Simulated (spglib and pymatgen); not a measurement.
# NaHg₃ in Fm-3m

Space group Fm-3m (No. 225); a = b = c = 7.322 Å, α = β = γ = 90.00°

| atom | site | symmetry | x | y | z |
|---|---|---|---|---|---|
| Na | 4a | m-3m | 0.0000 | 0.0000 | 0.0000 |
| Hg | 8c | -43m | 0.2500 | 0.2500 | 0.2500 |
| Hg | 4b | m-3m | 0.5000 | 0.5000 | 0.5000 |

In the conventional cell, repeated periodically, the Hg atom at (0.5000, 0.5000, 0.5000) of the first cell is removed; no atom relaxes.

Question: Which space group has the crystal after this change?

Answer: Cubic, point group m-3m (order 48, from 48), Pearson symbol cP15. Sites in one of the equivalent settings:

Space group Pm-3m (No. 221); a = 7.322 Å, b = 7.322 Å, c = 7.322 Å, α = 90.00°, β = 90.00°, γ = 90.00°

```tsv
atom	site	symmetry	x	y	z
Na	1a	m-3m	0.0000	0.0000	0.0000
Hg	8g	.3m	0.2500	0.2500	0.2500
Hg	3d	4/mm.m	0.0000	0.0000	0.5000
Na	3c	4/mm.m	0.0000	0.5000	0.5000
```

The structure is the DFT-relaxed one (GGA, GGA+U or r2SCAN) of Materials Project entry mp-1186142. By spglib and pymatgen, symprec 0.01 Å.
